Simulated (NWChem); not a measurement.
|  | SMILES | formula | geometry optimised at |
|---|---|---|---|
| A | C(CC(Br)=C)Br | C4H6Br2 | PBE0/def2-SVP |
| B | [I][Ge]([I])([I])[I] | GeI4 | PBE0/def2-SVP |
| C | FC[SiH2]C | C2H7FSi | PBE-D3(BJ)/def2-SVP |
| D | O[SiH2]C(F)F | CH4F2OSi | PBE-D3(BJ)/def2-SVP |

Task: Rank by dipole moment, lowest first, as NWChem gives it at PBE/def2-TZVP; def2 core potentials past Kr. Flexible species stand in one conformer each, which need not be the lowest.

Result: B (0.00 D), D (1.04 D), C (1.31 D), A (1.71 D)
